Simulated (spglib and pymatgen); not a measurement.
# CsAsOF4: one structure

Space group P2₁/c (No. 14); a = 5.1226 Å, b = 6.4802 Å, c = 14.1365 Å, α = 90.00°, β = 96.10°, γ = 90.00°

| atom | site | symmetry | x | y | z |
|---|---|---|---|---|---|
| Cs | 4e | 1 | 0.5999 | 0.3799 | 0.1564 |
| As | 4e | 1 | 0.0322 | 0.3912 | 0.4217 |
| O | 4e | 1 | 0.7939 | 0.0866 | 0.0057 |
| F | 4e | 1 | 0.1999 | 0.1839 | 0.4833 |
| F | 4e | 1 | 0.1512 | 0.7022 | 0.1464 |
| F | 4e | 1 | 0.1274 | 0.0785 | 0.1574 |
| F | 4e | 1 | 0.2759 | 0.3830 | 0.3422 |

Question: Which reflections appear in the electron diffraction pattern down [211]?

Answer: one of each Friedel pair, out to 0.83 1/Å (kinematic intensities, thin crystal, no double diffraction; above 0.5 % of the strongest):

```
hkl      g (1/Å)  d (Å)  I (%)
-------  -------  -----  -----
0 1 -1     0.170  5.885    2.8
1 -1 -1    0.254  3.939     76
1 1 -3     0.315  3.178     19
2 0 -4     0.460  2.175    100
0 3 -3     0.510  1.962    6.5
1 -3 1     0.511  1.958    2.3
2 -3 -1    0.606  1.649    2.9
1 -4 2     0.668  1.498     31
3 -1 -5    0.673  1.486     32
0 4 -4     0.680  1.471     11
3 0 -6     0.690  1.450    3.3
3 -2 -4    0.698  1.432    0.6
2 -4 0     0.732  1.367    2.7
2 3 -7     0.758  1.319    3.2
1 4 -6     0.764  1.309    9.7
1 -5 3     0.830  1.205    3.4
```

The structure is the DFT-relaxed one (GGA, GGA+U or r2SCAN) of Materials Project entry mp-562403. Analysis: spglib and pymatgen, 0.01 Å.
